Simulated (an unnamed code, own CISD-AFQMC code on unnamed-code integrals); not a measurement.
CH4Si, SMILES `C=[SiH2]` (charge 0, multiplicity 1).

Z-matrix (Å, degrees):
```
Si
C 1 1.7009
H 2 1.0823 1 122.25
H 2 1.0823 3 115.50 1 180.00
H 1 1.4730 2 122.63 3 0.00
H 1 1.4730 5 114.74 2 180.00
```
Charge 0, multiplicity 1.

Frozen-core energies in cc-pVDZ from the unnamed code at a geometry from B3LYP-D3(BJ)/def2-TZVP; the HF reference has <S^2> = 0.00 (restricted, and unstable towards unrestricted orbitals) and the T1 diagnostic is 0.014.

| level | energy (Ha) |
|---|---|
| HF | -329.05830 |
| MP2 | -329.30167 |
| CCSD | -329.33577 |
| CCSD(T) | -329.34556 |

Estimate the energies of CCSDT, CCSDT(Q), phaseless AFQMC, CISD trial (own CISD-AFQMC code on the unnamed code integrals; ±0.40 mHa) and CCSDTQ, and give each level's difference from CCSDTQ.


```json
[
 {"level": "MP2", "energy (Ha)": "-329.30167", "difference from CCSDTQ (mHa)": "45.55"},
 {"level": "CCSD", "energy (Ha)": "-329.33577", "difference from CCSDTQ (mHa)": "11.46"},
 {"level": "CCSD(T)", "energy (Ha)": "-329.34556", "difference from CCSDTQ (mHa)": "1.66"},
 {"level": "CCSDT", "energy (Ha)": "-329.34655", "difference from CCSDTQ (mHa)": "0.67"},
 {"level": "CCSDT(Q)", "energy (Ha)": "-329.34728", "difference from CCSDTQ (mHa)": "-0.05"},
 {"level": "phaseless AFQMC, CISD trial (own CISD-AFQMC code on the unnamed code integrals; ±0.40 mHa)", "energy (Ha)": "-329.34698", "difference from CCSDTQ (mHa)": "0.24"},
 {"level": "CCSDTQ", "energy (Ha)": "-329.34722", "difference from CCSDTQ (mHa)": "0.00"}
]
```
